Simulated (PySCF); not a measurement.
C₃H₈B₃O₃ (SMILES [CH2]B1OB(C)OB(C)O1), doublet, geometry from GFN2-xTB; B3LYP/STO-3G in PySCF.

PySCF was given this input:
```python
from pyscf import gto, scf, dft

mol = gto.Mole()
mol.atom = '''
    C    -0.26100714    2.93394612    0.24581872
    B    -0.12611304    1.42106687    0.11805873
    O    -1.23641794    0.63278972   -0.08469007
    B    -1.12369585   -0.72122454   -0.20164572
    C    -2.41322364   -1.61752584   -0.44065658
    O     0.11617926   -1.29313836   -0.11300950
    B     1.23765692   -0.53490907    0.09028206
    C     2.66462370   -1.22252707    0.20857732
    O     1.10871613    0.81748278    0.20330104
    H    -1.21108123    3.43410707    0.18319979
    H     0.58713662    3.57583834    0.40503417
    H    -2.88036857   -1.37089439   -1.39088603
    H    -2.17521075   -2.67612610   -0.44619867
    H    -3.15924620   -1.43755258    0.32885779
    H     3.44509617   -0.59920385   -0.21720253
    H     2.91814164   -1.37899353    1.25484862
    H     2.68611502   -2.19227379   -0.27837725
'''
mol.basis = 'sto-3g'
mol.spin = 1
mol.verbose = 3
mol.build()

mf = dft.UKS(mol)
mf.xc = 'b3lyp'
mf.kernel()
mf.analyze()
```

Task: Write the output that PySCF gives for this input, abridged.

Result: 
```
converged SCF energy = -414.217802162821  <S^2> = 0.7538253  2S+1 = 2.0038216
**** MO energy ****
                             alpha | beta                alpha | beta
MO #1   energy= -18.9380026123523  | -18.9370262552846  occ= 1 | 1
MO #2   energy= -18.9377958233184  | -18.9368106535283  occ= 1 | 1
MO #3   energy= -18.9364384649593  | -18.9359726255754  occ= 1 | 1
MO #4   energy= -9.97331301827134  | -9.96737156489779  occ= 1 | 1
MO #5   energy= -9.96737595035967  | -9.9673094474659   occ= 1 | 1
MO #6   energy= -9.96731433947364  | -9.95994830779916  occ= 1 | 1
MO #7   energy= -6.60225501121401  | -6.60240673506291  occ= 1 | 1
MO #8   energy= -6.60175638693951  | -6.60191265772668  occ= 1 | 1
MO #9   energy= -6.59908303831094  | -6.59946833637931  occ= 1 | 1
MO #10  energy= -1.02807920074551  | -1.02558520167291  occ= 1 | 1
MO #11  energy= -0.961566281350948 | -0.957927530278349 occ= 1 | 1
MO #12  energy= -0.95965729555491  | -0.95731386871668  occ= 1 | 1
MO #13  energy= -0.656765045222501 | -0.656678727871182 occ= 1 | 1
MO #14  energy= -0.656677563163217 | -0.652954297935561 occ= 1 | 1
MO #15  energy= -0.64976420498376  | -0.61442481640137  occ= 1 | 1
MO #16  energy= -0.502603357360059 | -0.501313583825666 occ= 1 | 1
MO #17  energy= -0.501773738991329 | -0.498666806032278 occ= 1 | 1
MO #18  energy= -0.463988148890729 | -0.462721237987914 occ= 1 | 1
MO #19  energy= -0.392104773689062 | -0.389290329699773 occ= 1 | 1
MO #20  energy= -0.390954766829402 | -0.387265607334624 occ= 1 | 1
MO #21  energy= -0.376611737305862 | -0.368469766444081 occ= 1 | 1
MO #22  energy= -0.361918995456572 | -0.361634890889847 occ= 1 | 1
MO #23  energy= -0.355654239353717 | -0.354564922693746 occ= 1 | 1
MO #24  energy= -0.342389466420137 | -0.34189937798374  occ= 1 | 1
MO #25  energy= -0.340563887539121 | -0.336242966002123 occ= 1 | 1
MO #26  energy= -0.32466682837774  | -0.314983044098255 occ= 1 | 1
MO #27  energy= -0.300505941306594 | -0.300080540533628 occ= 1 | 1
MO #28  energy= -0.295741828107863 | -0.295075547244528 occ= 1 | 1
MO #29  energy= -0.273366275208324 | -0.262710933739327 occ= 1 | 1
MO #30  energy= -0.265379746948687 | -0.255628534210258 occ= 1 | 1
MO #31  energy= -0.212685718358821 | -0.209952606014683 occ= 1 | 1
MO #32  energy= -0.209388738934649 | -0.207931378947942 occ= 1 | 1
MO #33  energy= -0.173079402757869 | -0.0112177039774715 occ= 1 | 0
MO #34  energy= 0.103665195891429  | 0.104870093602515  occ= 0 | 0
MO #35  energy= 0.12875606022722   | 0.154787826532192  occ= 0 | 0
MO #36  energy= 0.220104265808198  | 0.239554186732744  occ= 0 | 0
MO #37  energy= 0.359984080119334  | 0.361775727132216  occ= 0 | 0
MO #38  energy= 0.367460763445063  | 0.370270552824208  occ= 0 | 0
MO #39  energy= 0.370213378371003  | 0.376356450268407  occ= 0 | 0
MO #40  energy= 0.447806428215437  | 0.458970867730612  occ= 0 | 0
MO #41  energy= 0.457411645591366  | 0.470350813660903  occ= 0 | 0

To work with the spin densities directly, `use mulliken_meta_spin()` only printing them here.

 ** Mulliken spin pop alpha/beta on meta-lowdin orthogonal AOs **
 ** Mulliken Spin Density (per atom)  **
spin density of  0 C =      0.92884
spin density of  1 B =      0.01086
spin density of  2 O =      0.05556
spin density of  3 B =     -0.00879
spin density of  4 C =      0.00033
spin density of  5 O =      0.02529
spin density of  6 B =     -0.00871
spin density of  7 C =      0.00030
spin density of  8 O =      0.05500
spin density of  9 H =     -0.02904
spin density of  10 H =     -0.02904
spin density of  11 H =     -0.00013
spin density of  12 H =     -0.00006
spin density of  13 H =     -0.00012
spin density of  14 H =     -0.00008
spin density of  15 H =     -0.00015
spin density of  16 H =     -0.00007
 ** Mulliken pop alpha/beta on meta-lowdin orthogonal AOs **
 ** Mulliken atomic charges   ( Nelec_alpha | Nelec_beta ) **
charge of  0C =     -0.11272  (     3.52078      2.59194 )
charge of  1B =      0.11184  (     2.44951      2.43865 )
charge of  2O =     -0.08543  (     4.07049      4.01493 )
charge of  3B =      0.15420  (     2.41851      2.42730 )
charge of  4C =     -0.22770  (     3.11401      3.11369 )
charge of  5O =     -0.08765  (     4.05647      4.03118 )
charge of  6B =      0.15429  (     2.41850      2.42721 )
charge of  7C =     -0.22766  (     3.11398      3.11368 )
charge of  8O =     -0.08515  (     4.07007      4.01507 )
charge of  9H =      0.04919  (     0.46089      0.48992 )
charge of  10H =      0.04920  (     0.46088      0.48992 )
charge of  11H =      0.05241  (     0.47373      0.47386 )
charge of  12H =      0.04941  (     0.47526      0.47532 )
charge of  13H =      0.05192  (     0.47398      0.47410 )
charge of  14H =      0.05055  (     0.47469      0.47476 )
charge of  15H =      0.05314  (     0.47336      0.47351 )
charge of  16H =      0.05014  (     0.47490      0.47496 )
Dipole moment(X, Y, Z, Debye): -0.06475,  0.57339,  0.07658
```
